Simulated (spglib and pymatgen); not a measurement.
Space group Pnma (No. 62); a = 10.0880 Å, b = 3.4316 Å, c = 11.9640 Å, α = β = γ = 90.00°

```
atom  site  symmetry       x       y       z
----  ----  --------  ------  ------  ------
Sr      4c       .m.  0.2483  0.2500  0.6496
Tb      4c       .m.  0.0762  0.2500  0.3886
Tb      4c       .m.  0.0791  0.2500  0.8884
O       4c       .m.  0.0736  0.2500  0.0780
O       4c       .m.  0.0140  0.7500  0.2833
O       4c       .m.  0.3727  0.2500  0.0194
O       4c       .m.  0.2876  0.2500  0.3231
```

All Tb atoms are moved by 0.15 Å along [110], the rest is kept.

### Question
Give the symmetry of the changed crystal and its independent sites.

### Answer
Monoclinic, point group m (order 2, from 8), Pearson symbol mP28. (No energy is implied.) Sites in one of the equivalent settings:

Space group Pc (No. 7); a = 3.432 Å, b = 11.964 Å, c = 10.088 Å, α = 90.00°, β = 90.00°, γ = 90.00°

```csv
atom,site,symmetry,x,y,z
Sr,2a,1,0.2500,0.1004,0.2483
Sr,2a,1,0.7500,0.6004,0.2517
Tb,2a,1,0.7359,0.1386,0.9097
Tb,2a,1,0.2359,0.3614,0.0622
Tb,2a,1,0.2359,0.1384,0.5650
Tb,2a,1,0.7359,0.3616,0.4068
O,2a,1,0.7500,0.1720,0.4264
O,2a,1,0.2500,0.6720,0.0736
O,2a,1,0.7500,0.4667,0.0140
O,2a,1,0.2500,0.0333,0.9860
O,2a,1,0.7500,0.2306,0.1273
O,2a,1,0.2500,0.7306,0.3727
O,2a,1,0.2500,0.4269,0.2876
O,2a,1,0.7500,0.0731,0.7124
```

The structure is the DFT-relaxed one (GGA, GGA+U or r2SCAN) of Materials Project entry mp-18042. Analysis: spglib and pymatgen, 0.01 Å.
